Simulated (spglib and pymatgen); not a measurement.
## Rb2TlInCl6 in Fm-3m

Space group Fm-3m (No. 225); a = 11.1774 Å, b = 11.1774 Å, c = 11.1774 Å, α = 90.00°, β = 90.00°, γ = 90.00°

```
atom  site  symmetry       x       y       z
----  ----  --------  ------  ------  ------
Rb      8c      -43m  0.2500  0.2500  0.2500
Tl      4b      m-3m  0.5000  0.5000  0.5000
In      4a      m-3m  0.0000  0.0000  0.0000
Cl     24e      4m.m  0.0000  0.0000  0.2280
```

**Question.** Expand the sites to the full conventional cell.

**Answer.** 40 atoms, in fractional coordinates:

```
atom       x       y       z
----  ------  ------  ------
Rb    0.2500  0.2500  0.2500
Rb    0.2500  0.2500  0.7500
Rb    0.2500  0.7500  0.2500
Rb    0.2500  0.7500  0.7500
Rb    0.7500  0.2500  0.2500
Rb    0.7500  0.2500  0.7500
Rb    0.7500  0.7500  0.2500
Rb    0.7500  0.7500  0.7500
Tl    0.0000  0.0000  0.5000
Tl    0.0000  0.5000  0.0000
Tl    0.5000  0.0000  0.0000
Tl    0.5000  0.5000  0.5000
In    0.0000  0.0000  0.0000
In    0.0000  0.5000  0.5000
In    0.5000  0.0000  0.5000
In    0.5000  0.5000  0.0000
Cl    0.0000  0.0000  0.2280
Cl    0.0000  0.0000  0.7720
Cl    0.0000  0.2280  0.0000
Cl    0.0000  0.2720  0.5000
Cl    0.0000  0.5000  0.2720
Cl    0.0000  0.5000  0.7280
Cl    0.0000  0.7280  0.5000
Cl    0.0000  0.7720  0.0000
Cl    0.2280  0.0000  0.0000
Cl    0.2280  0.5000  0.5000
Cl    0.2720  0.0000  0.5000
Cl    0.2720  0.5000  0.0000
Cl    0.5000  0.0000  0.2720
Cl    0.5000  0.0000  0.7280
Cl    0.5000  0.2280  0.5000
Cl    0.5000  0.2720  0.0000
Cl    0.5000  0.5000  0.2280
Cl    0.5000  0.5000  0.7720
Cl    0.5000  0.7280  0.0000
Cl    0.5000  0.7720  0.5000
Cl    0.7280  0.0000  0.5000
Cl    0.7280  0.5000  0.0000
Cl    0.7720  0.0000  0.0000
Cl    0.7720  0.5000  0.5000
```

Structure: Materials Project mp-989550, relaxed with DFT. Worked out with spglib and pymatgen to 0.01 Å.
